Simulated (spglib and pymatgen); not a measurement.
Space group Fm-3m (No. 225); a = 5.553 Å, b = 5.553 Å, c = 5.553 Å, α = 90.00°, β = 90.00°, γ = 90.00°

```csv
atom,site,symmetry,x,y,z
Cu,8c,-43m,0.2500,0.2500,0.2500
S,4a,m-3m,0.0000,0.0000,0.0000
```

Task: Compute the powder pattern for Co Kα radiation (λ = 1.79026 Å).

Result: Simulated powder pattern, Co Kα, λ = 1.79026 Å (kinematic, ideal powder, no thermal factors, no anomalous dispersion; the 30 strongest lines at most, above 1 %, up to 2θ = 90°):

```csv
2θ (°),I/Imax (%),hkl
32.43,12,(111)
37.62,55,(200)
54.25,100,(220)
64.64,4.0,(311)
67.89,13,(222)
80.30,15,(400)
89.28,1.8,(331)
```

The structure is the DFT-relaxed one (GGA, GGA+U or r2SCAN) of Materials Project entry mp-12087. (spglib and pymatgen; tolerance 0.01 Å.)
